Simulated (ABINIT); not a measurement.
ABINIT 10.0.3, DFT, PBE, plane waves, JTH v2.0 PBE PAW: CsI, atoms displaced (from the phase in space group 225, mp-614603), 2 atoms. Basis and mesh were picked for this test and aren't claimed converged.

| Quantity | Value |
|---|---|
| cell | 5.52, 5.52, 5.52 Å; 60, 60, 60° |
| distance to the nearest atom | 3.86 to 3.86 Å |
| task | md |
| ecut | 15 Ha |
| pawecutdg | 30 Ha |
| nband | 16 |
| k mesh (ngkpt) | 4×4×4 |
| shiftk | 0×0×0 |
| nstep | 100 |
| occopt | 7 |
| tsmear | 0.002 Ha |
| diemac | 12 |
| prtwf | 0 |
| prtden | 0 |
| paral_kgb | 1 |
| ranks over k-points and spins (np_spkpt) | 2 |
| ranks over bands (npband) | 1 |
| ranks over FFT planes (npfft) | 1 |
| bands a rank in one block (bandpp) | 16 |
| ionmov | 12 |
| ntime | 6 |
| dtion | 40 |
| mdtemp | 600×600 |
| tolrff | 0.02 |
| nline | 4 (default) |
| iscf | 17 (default) |
| npulayit | 7 (default) |
| diemix | 0.7 (default) |
| dielng | 1.07748 (default) |
| kptopt | 1 (default) |
| k-points after symmetry | 36 |
| bands | 16 |
| symmetry operations | 1 |

One run each.

All on 2 ranks. Base settings, kept where nothing else is said: wfoptalg = 114, densfor_pred = 6 (default), extrapwf = 0 (default), rmm_diis = 0 (default), istwfk = set by the k-point (default). The settings tried:
- densfor_pred = 1
- densfor_pred = 0
- densfor_pred = 2
- densfor_pred = 5, extrapwf = 1
- rmm_diis = 1
- wfoptalg = 111, istwfk = *1
- densfor_pred = 5
- the base settings
- densfor_pred = 3

Predict which of these converge in the fewest SCF iterations (all steps, the first included).

Fewest SCF iterations (all steps, the first included), with those close behind: the base settings (22); rmm_diis = 1 (22); densfor_pred = 5 (24); densfor_pred = 5, extrapwf = 1 (24). Most among those that reach the base run's result: densfor_pred = 3 (42); densfor_pred = 1 (42); densfor_pred = 2 (42); densfor_pred = 0 (42); wfoptalg = 111, istwfk = *1 (38). All converged.

```json
[
 {"setting": "the base settings", "SCF iterations (all steps, the first included)": "22", "end": "converged"},
 {"setting": "rmm_diis = 1", "SCF iterations (all steps, the first included)": "22", "end": "converged"},
 {"setting": "densfor_pred = 5", "SCF iterations (all steps, the first included)": "24", "end": "converged"},
 {"setting": "densfor_pred = 5, extrapwf = 1", "SCF iterations (all steps, the first included)": "24", "end": "converged"},
 {"setting": "wfoptalg = 111, istwfk = *1", "SCF iterations (all steps, the first included)": "38", "end": "converged"},
 {"setting": "densfor_pred = 0", "SCF iterations (all steps, the first included)": "42", "end": "converged"},
 {"setting": "densfor_pred = 2", "SCF iterations (all steps, the first included)": "42", "end": "converged"},
 {"setting": "densfor_pred = 1", "SCF iterations (all steps, the first included)": "42", "end": "converged"},
 {"setting": "densfor_pred = 3", "SCF iterations (all steps, the first included)": "42", "end": "converged"}
]
```

An iteration's cost differs between solvers, so these counts don't give the time.
